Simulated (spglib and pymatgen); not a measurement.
Space group P-62m (No. 189); a = b = 7.075 Å, c = 4.242 Å, α = β = 90.00°, γ = 120.00°

```csv
atom,site,symmetry,x,y,z
Li,3g,m2m,0.7673,0.7673,0.5000
Tb,3f,m2m,0.0000,0.5779,0.0000
Ge,1a,-62m,0.0000,0.0000,0.0000
Ge,2d,-6..,0.3333,0.6667,0.5000
```

Question: List all atoms of the conventional cell.

Answer: 9 atoms, in fractional coordinates:

```json
[
 {"atom": "Li", "x": "0.0000", "y": "0.2327", "z": "0.5000"},
 {"atom": "Li", "x": "0.2327", "y": "0.0000", "z": "0.5000"},
 {"atom": "Li", "x": "0.7673", "y": "0.7673", "z": "0.5000"},
 {"atom": "Tb", "x": "0.0000", "y": "0.5779", "z": "0.0000"},
 {"atom": "Tb", "x": "0.4221", "y": "0.4221", "z": "0.0000"},
 {"atom": "Tb", "x": "0.5779", "y": "0.0000", "z": "0.0000"},
 {"atom": "Ge", "x": "0.0000", "y": "0.0000", "z": "0.0000"},
 {"atom": "Ge", "x": "0.3333", "y": "0.6667", "z": "0.5000"},
 {"atom": "Ge", "x": "0.6667", "y": "0.3333", "z": "0.5000"}
]
```

The structure is the DFT-relaxed one (GGA, GGA+U or r2SCAN) of Materials Project entry mp-1078961. Analysis: spglib and pymatgen, 0.01 Å.
